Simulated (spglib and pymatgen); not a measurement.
Space group P4/nmm, origin choice 1 (No. 129); a = b = 4.208 Å, c = 9.957 Å, α = β = γ = 90.00°

| atom | site | symmetry | x | y | z |
|---|---|---|---|---|---|
| La | 2c | 4mm | 0.0000 | 0.5000 | 0.2564 |
| Si | 2c | 4mm | 0.5000 | 0.0000 | 0.1275 |
| Si | 2b | -4m2 | 0.5000 | 0.5000 | 0.5000 |
| Ir | 2c | 4mm | 0.5000 | 0.0000 | 0.3737 |
| Ir | 2a | -4m2 | 0.0000 | 0.0000 | 0.0000 |

**Question.** Describe the stacking of atomic layers parallel to (101) and the surface mesh of an ideal cut.

**Answer.** Surface mesh 4.208 Å × 10.809 Å, angle 90.0°, area 45.48 Å². The stacking repeats (up to a lateral shift) every 3.876 Å. Layers (atoms within 0.1 Å grouped), per mesh:

| layer | height (Å) | atoms | gap to next (Å) |
|---|---|---|---|
| 1 | 0.00 | Si Ir | 0.49 |
| 2 | 0.49 | Si Ir | 0.97 |
| 3 | 1.46 | La2 | 0.97 |
| 4 | 2.43 | Si Ir | 0.49 |
| 5 | 2.92 | Ir Si | 0.95 |

Coordinates from mp-10152 of the Materials Project (computed, not measured). By spglib and pymatgen, symprec 0.01 Å.
